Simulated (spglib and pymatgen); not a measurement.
A powder of KTl₂GaF₆ is cubic.

Simulated powder pattern, Cu Kα, λ = 1.54184 Å (kinematic, ideal powder, no thermal factors, no anomalous dispersion; the 18 strongest lines at most, above 1 %, up to 2θ = 90°):

```tsv
2θ (°)	I/Imax (%)
17.17	3.2
19.85	28
28.21	100
34.73	26
40.32	32
45.33	17
49.94	41
58.34	20
62.26	9.3
66.05	20
69.72	9.0
73.31	6.3
76.83	3.7
80.30	23
87.16	3.1
```

Task: What lattice and cell parameters give these lines?

Result: With 1/d² = (h² + k² + l²)/a², the values of sin²θ stand in the ratios 3 : 4 : 8 : 12 : 16 : 20 : 24 : 32 : 36 : 40 : 44 : 48 : 52 : 56 : 64. Centring F, a = b = c = 8.9467 Å, α = β = γ = 90.00°. Lines: 17.17° (111), 19.85° (200), 28.21° (220), 34.73° (222), 40.32° (400), 45.33° (420), 49.94° (422), 58.34° (440), 62.26° (442)+(600), 66.05° (620), 69.72° (622), 73.31° (444), 76.83° (640), 80.30° (642), 87.16° (800). The structure behind the pattern has space group Fm-3m (No. 225); the lines alone need not fix it.

The structure is the DFT-relaxed one (GGA, GGA+U or r2SCAN) of Materials Project entry mp-1206641. Worked out with spglib and pymatgen to 0.01 Å.
